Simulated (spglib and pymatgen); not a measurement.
```yaml
crystal:
  lattice:
    - [6.22474, 0.00000, 0.00000]
    - [0.00000, 8.87410, 0.00000]
    - [-0.04294, 0.00000, 6.27250]
  atoms:
    - { symbol: K, position: [0.00040, 0.25000, 0.46980] }
    - { symbol: K, position: [0.99960, 0.75000, 0.53020] }
    - { symbol: K, position: [0.50270, 0.25000, 0.97550] }
    - { symbol: K, position: [0.49730, 0.75000, 0.02450] }
    - { symbol: Ca, position: [0.00000, 0.50000, 0.00000] }
    - { symbol: Ca, position: [0.00000, 0.00000, 0.00000] }
    - { symbol: Ca, position: [0.50000, 0.50000, 0.50000] }
    - { symbol: Ca, position: [0.50000, 0.00000, 0.50000] }
    - { symbol: F, position: [0.06470, 0.25000, 0.03810] }
    - { symbol: F, position: [0.93530, 0.75000, 0.96190] }
    - { symbol: F, position: [0.43100, 0.25000, 0.49670] }
    - { symbol: F, position: [0.56900, 0.75000, 0.50330] }
    - { symbol: F, position: [0.30020, 0.52320, 0.79920] }
    - { symbol: F, position: [0.69980, 0.47680, 0.20080] }
    - { symbol: F, position: [0.69980, 0.02320, 0.20080] }
    - { symbol: F, position: [0.30020, 0.97680, 0.79920] }
    - { symbol: F, position: [0.79760, 0.45760, 0.70270] }
    - { symbol: F, position: [0.20240, 0.54240, 0.29730] }
    - { symbol: F, position: [0.20240, 0.95760, 0.29730] }
    - { symbol: F, position: [0.79760, 0.04240, 0.70270] }
```

**Question.** Write the same structure as an XYZ file.

**Answer.** 
```xyz
20
Lattice="6.2247 0.0000 0.0000 0.0000 8.8741 0.0000 -0.0429 0.0000 6.2725" Properties=species:S:1:pos:R:3 pbc="T T T"
K     -0.0177     2.2185     2.9468
K      6.1995     6.6556     3.3257
K      3.0873     2.2185     6.1188
K      3.0945     6.6556     0.1537
Ca     0.0000     4.4371     0.0000
Ca     0.0000     0.0000     0.0000
Ca     3.0909     4.4371     3.1363
Ca     3.0909     0.0000     3.1363
F      0.4011     2.2185     0.2390
F      5.7807     6.6556     6.0335
F      2.6615     2.2185     3.1156
F      3.5203     6.6556     3.1570
F      1.8344     4.6429     5.0130
F      4.3475     4.2312     1.2595
F      4.3475     0.2059     1.2595
F      1.8344     8.6682     5.0130
F      4.9347     4.0608     4.4077
F      1.2471     4.8133     1.8648
F      1.2471     8.4978     1.8648
F      4.9347     0.3763     4.4077
```

Coordinates from mp-643749 of the Materials Project (computed, not measured). (spglib and pymatgen; tolerance 0.01 Å.)
